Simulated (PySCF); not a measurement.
Gas-phase reaction: 2 BCl2NH2 + BH + BH3 → 2 H2BNH2 + 2 BCl2

Energies from PySCF (xtb for GFN2), thermal terms from the rigid-rotor harmonic-oscillator model, ideal gas at 1 bar. † marks an energy on the PBE0/def2-TZVP geometry and frequencies; other levels use their own. MP2 freezes the core. 6-31G* has spherical d functions here. Open shells (unrestricted): BCl2 (multiplicity 2); the rest are closed-shell singlets. GFN2 has no spin-polarisation term. B3LYP is the form with VWN-RPA correlation. BCl2NH2, H2BNH2: computed as isolated molecules; such fragments, hydroxides, amides, oligomers or adducts are transient or little studied in the gas. MP2 isn't extrapolated to the basis-set limit.

```tsv
level	ΔH°(298 K), kJ
B3LYP/6-31G*	(withheld)
GFN2-xTB	-8
MP2/def2-SVP†	(withheld)
PBE/def2-TZVP†	-26
PBE0/def2-QZVP†	(withheld)
PBE0/def2-TZVP	-8
ωB97X-V/def2-TZVP†	42
```

Q: Fill in the missing entries.

A: 
- B3LYP/6-31G*, ΔH°(298 K), kJ: 13
- MP2/def2-SVP†, ΔH°(298 K), kJ: 19
- PBE0/def2-QZVP†, ΔH°(298 K), kJ: -9
